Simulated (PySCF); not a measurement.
Lewis adducts of Ga(CH3)3. Gas-phase values, no solvent. One relaxed conformer stands for each flexible species; it need not be the lowest. Strings in code marks are SMILES.

The S1 excitation (TDA) from two functionals at the same geometries (PBE0-D3(BJ)/def2-SVP), both in PySCF: PBE-D3(BJ)/def2-TZVP and B3LYP-D3(BJ)/def2-TZVP. B3LYP has the VWN-RPA correlation part, as in Gaussian. Excitations are Tamm–Dancoff values on a coarser integration grid. The basis has no diffuse functions, so Rydberg states are missing or too high.

```json
[
 {"species": "free base O(CH3)2 (`COC`)", "PBE-D3(BJ)/def2-TZVP (eV)": "6.48"},
 {"species": "adduct with CO ([Ga(CH3)3(CO)])", "PBE-D3(BJ)/def2-TZVP (eV)": "3.31"},
 {"species": "adduct with CH3CN ([Ga(CH3)3(CH3CN)])", "PBE-D3(BJ)/def2-TZVP (eV)": "3.95"},
 {"species": "free base S(CH3)2 (`CSC`)", "PBE-D3(BJ)/def2-TZVP (eV)": "5.22"}
]
```

### Question
What does B3LYP-D3(BJ)/def2-TZVP give for each?

### Answer

- free base O(CH3)2 (`COC`): 7.14
- adduct with CO ([Ga(CH3)3(CO)]): 4.13
- adduct with CH3CN ([Ga(CH3)3(CH3CN)]): 4.91
- free base S(CH3)2 (`CSC`): 5.40
Over these rows, drawn at random from the members with no instability flagged (it was tested for open shells, ions and some series alone), PBE minus B3LYP-D3(BJ): mean -0.65 eV, from -0.96 eV to -0.18 eV.
